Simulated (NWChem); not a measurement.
C$_{2}$H$_{7}$OSc; SMILES [CH3][Sc]([OH])[CH3]

```xyz
11

Sc     0.0844     0.0146     0.0002
O      1.9348    -0.0225    -0.0015
H      2.8663     0.2164    -0.0026
C     -1.0220    -1.8916     0.0009
H     -0.7960    -2.5121    -0.8817
H     -2.1129    -1.7356     0.0083
H     -0.7847    -2.5190     0.8755
C     -1.0588     1.9013     0.0000
H     -2.1464     1.7235    -0.0032
H     -0.8412     2.5326    -0.8773
H     -0.8460     2.5295     0.8807
```
Atoms are numbered in this order, from 1.

Program: NWChem. The geometry was optimised at B3LYP/6-31G* (spherical d). GIAO values for the isolated, static molecule; σ is the absolute isotropic shielding, δ = σ(reference) − σ with the isolated reference molecule computed at the same levels (13C: tetramethylsilane, 1H: tetramethylsilane, 17O: water).

```json
[
 {"level": "PBE/pcSseg-1", "σ Sc1 (ppm)": "-80.7", "δ O2 (ppm)": "252.0", "δ H3 (ppm)": "3.14", "δ C4 (ppm)": "34.5", "δ H5 (rotor mean) (ppm)": "0.54", "δ C8 (ppm)": "34.3", "δ H9 (rotor mean) (ppm)": "0.46"},
 {"level": "BHandHLYP/pcSseg-1", "σ Sc1 (ppm)": "211.9", "δ O2 (ppm)": "198.5", "δ H3 (ppm)": "1.77", "δ C4 (ppm)": "24.8", "δ H5 (rotor mean) (ppm)": "-0.09", "δ C8 (ppm)": "24.5", "δ H9 (rotor mean) (ppm)": "-0.13"},
 {"level": "LDA (Slater exchange, VWN5)/pcSseg-1", "σ Sc1 (ppm)": "-160.5", "δ O2 (ppm)": "273.3", "δ H3 (ppm)": "3.38", "δ C4 (ppm)": "39.4", "δ H5 (rotor mean) (ppm)": "0.69", "δ C8 (ppm)": "39.2", "δ H9 (rotor mean) (ppm)": "0.61"}
]
```
